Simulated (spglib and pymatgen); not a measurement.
```cif
data_Cu16Mg4Sn4
_chemical_formula_sum 'Mg4 Cu16 Sn4'
_space_group_name_H-M_alt 'F-43m'
_space_group_IT_number 216
_space_group_name_Hall 'F -4 2 3'
_cell_length_a 6.98386
_cell_length_b 6.98386
_cell_length_c 6.98386
_cell_angle_alpha 90.000
_cell_angle_beta 90.000
_cell_angle_gamma 90.000
loop_
_atom_site_label
_atom_site_type_symbol
_atom_site_symmetry_multiplicity
_atom_site_Wyckoff_symbol
_atom_site_fract_x
_atom_site_fract_y
_atom_site_fract_z
_atom_site_occupancy
Mg1 Mg 4 d 0.75000 0.75000 0.75000 1
Cu1 Cu 16 e 0.37550 0.37550 0.37550 1
Sn1 Sn 4 a 0.00000 0.00000 0.00000 1
```

Problem. Decompose the zone-centre vibrations into irreducible representations and say which are IR or Raman active.

Solution. Point group -43m, 6 atoms in the primitive cell, 18 modes. Γ = A1 + E + T1 + 4T2. Acoustic: T2. IR active: 3T2. Raman active: A1 + E + 3T2. Silent: T1. (Labels as in phonopy's character tables, standard setting.)

The structure is the DFT-relaxed one (GGA, GGA+U or r2SCAN) of Materials Project entry mp-3676. By spglib and pymatgen, symprec 0.01 Å.
